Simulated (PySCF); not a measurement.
Gas-phase reaction: 2 GeH3Cl + 6 SiH2Cl → 2 H3SiGeH3 + Cl2 + 2 H3SiSiCl3

Energies from PySCF, thermal terms from the rigid-rotor harmonic-oscillator model, ideal gas at 1 bar. † marks an energy on the PBE0/def2-TZVP geometry and frequencies; other levels use their own. Open shells (unrestricted): SiH2Cl (multiplicity 2); the rest are closed-shell singlets. Ge: all electrons, no relativistic terms. SiH2Cl, H3SiSiCl3: computed as isolated molecules; such fragments, hydroxides, amides, oligomers or adducts are transient or little studied in the gas.

PBE0/def2-QZVP† gives ΔH°(298 K) = -656 kJ.

**Question.** What do M06-2X/def2-TZVP†, PBE0/def2-SVP†, PBE/def2-SVP give?

**Answer.** M06-2X/def2-TZVP†: -626 kJ; PBE0/def2-SVP†: -665 kJ; PBE/def2-SVP: -675 kJ. For scale, ΔH°(298 K) is -656 kJ at this level, -731 kJ at ωB97M-V/def2-TZVP†, and runs from -820 to -370 kJ over the 19 levels computed.
